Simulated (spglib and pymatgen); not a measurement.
KHg5Br11 structure problem

KHg5Br11: monoclinic, a = 12.8959 Å, b = 15.6790 Å, c = 6.9906 Å, α = 90.00°, β = 118.73°, γ = 90.00°.

### Question
Give the spacings of the planes (3 -1 2) and (213) and the angle between them.

### Answer
d(3 -1 2) = 1.946 Å, d(213) = 1.671 Å, angle between normals 17.9°; both lie in the zone [-1 -1 1].

### Question
Compute d for (133) and (1 0 -1) and their interplanar angle.

### Answer
d(133) = 1.753 Å, d(1 0 -1) = 6.974 Å, angle between normals 135.3°; both lie in the zone [-3 4 -3].

### Question
Give the spacings of the planes (0 2 -1) and (301) and the angle between them.

### Answer
d(0 2 -1) = 4.829 Å, d(301) = 2.686 Å, angle between normals 128.0°; both lie in the zone [2 -3 -6].

Coordinates from mp-1211303 of the Materials Project (computed, not measured). (spglib and pymatgen; tolerance 0.01 Å.)
